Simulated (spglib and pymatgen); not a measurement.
PrIn₂Ir in Cmcm

```cif
data_In8Ir4Pr4
_chemical_formula_sum 'Pr4 In8 Ir4'
_space_group_name_H-M_alt 'Cmcm'
_space_group_IT_number 63
_space_group_name_Hall '-C 2c 2'
_cell_length_a 4.41234
_cell_length_b 10.47310
_cell_length_c 8.00072
_cell_angle_alpha 90.000
_cell_angle_beta 90.000
_cell_angle_gamma 90.000
loop_
_atom_site_label
_atom_site_type_symbol
_atom_site_symmetry_multiplicity
_atom_site_Wyckoff_symbol
_atom_site_fract_x
_atom_site_fract_y
_atom_site_fract_z
_atom_site_occupancy
Pr1 Pr 4 c 0.00000 0.56926 0.25000 1
In1 In 8 f 0.00000 0.14653 0.55151 1
Ir1 Ir 4 c 0.00000 0.28133 0.25000 1
```

Question: Decompose the zone-centre vibrations into irreducible representations and say which are IR or Raman active.

Answer: Point group mmm, 8 atoms in the primitive cell, 24 modes. Γ = 4Ag + 3B1g + B2g + 4B3g + Au + 4B1u + 4B2u + 3B3u. Acoustic: B1u + B2u + B3u. IR active: 3B1u + 3B2u + 2B3u. Raman active: 4Ag + 3B1g + B2g + 4B3g. Silent: Au. (Labels as in phonopy's character tables, standard setting.)

The structure is the DFT-relaxed one (GGA, GGA+U or r2SCAN) of Materials Project entry mp-1206065. By spglib and pymatgen, symprec 0.01 Å.
